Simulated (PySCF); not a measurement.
Cd(OMe)2, SMILES C[O][Cd][O]C (C2H6CdO2) (B3LYP/def2-SVP optimised geometry):

```
11

Cd     0.033     0.845     0.000
O     -1.916     1.161     0.000
C     -2.853     0.297     0.581
H     -2.705     0.138     1.670
H     -3.861     0.739     0.460
H     -2.889    -0.708     0.108
O      2.008     0.845     0.000
C      2.795    -0.175    -0.549
H      2.637    -0.329    -1.637
H      3.861     0.096    -0.421
H      2.658    -1.161    -0.057
```

Calculation: B3LYP/def2-TZVP, def2 effective core potentials past Kr (PySCF).

Q: What are the frontier orbital energies and the dipole moment?

A: HOMO-2 -7.34 eV, HOMO-1 -7.14 eV, HOMO -6.94 eV, LUMO -1.89 eV, LUMO+1 -0.47 eV; dipole moment 1.70 D.

On the same geometry PySCF with PBE/def2-TZVP, def2 effective core potentials past Kr gives HOMO-2 -6.20 eV, HOMO-1 -5.86 eV, HOMO -5.64 eV, LUMO -2.44 eV, LUMO+1 -0.87 eV; dipole moment 1.57 D.
